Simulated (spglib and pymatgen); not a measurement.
BiSBr: a form to analyse

```yaml
crystal:
  lattice:
    - [8.38961, 0.00000, 0.00000]
    - [0.00000, 4.08533, 0.00000]
    - [0.00000, 0.00000, 10.01117]
  atoms:
    - { symbol: Bi, position: [0.87201, 0.25000, 0.86741] }
    - { symbol: Bi, position: [0.12799, 0.75000, 0.13259] }
    - { symbol: Bi, position: [0.62799, 0.75000, 0.36741] }
    - { symbol: Bi, position: [0.37201, 0.25000, 0.63259] }
    - { symbol: S, position: [0.83473, 0.75000, 0.04762] }
    - { symbol: S, position: [0.16527, 0.25000, 0.95238] }
    - { symbol: S, position: [0.66527, 0.25000, 0.54762] }
    - { symbol: S, position: [0.33473, 0.75000, 0.45238] }
    - { symbol: Br, position: [0.98737, 0.25000, 0.32111] }
    - { symbol: Br, position: [0.01263, 0.75000, 0.67889] }
    - { symbol: Br, position: [0.51263, 0.75000, 0.82111] }
    - { symbol: Br, position: [0.48737, 0.25000, 0.17889] }
```

**Question.** Compute the reciprocal basis b1, b2, b3 (a_i·b_j = 2π δ_ij).

**Answer.** rows in 1/Å:
```
0.7489  0.0000  0.0000
0.0000  1.5380  0.0000
0.0000  0.0000  0.6276
```

Zone volume 0.7229 Å⁻³.

**Question.** How many irreducible k-points remain of a Γ-centred 4×8×4 mesh, with time reversal?

**Answer.** 45 of 128.

Structure: Materials Project mp-23324, relaxed with DFT. By spglib and pymatgen, symprec 0.01 Å.
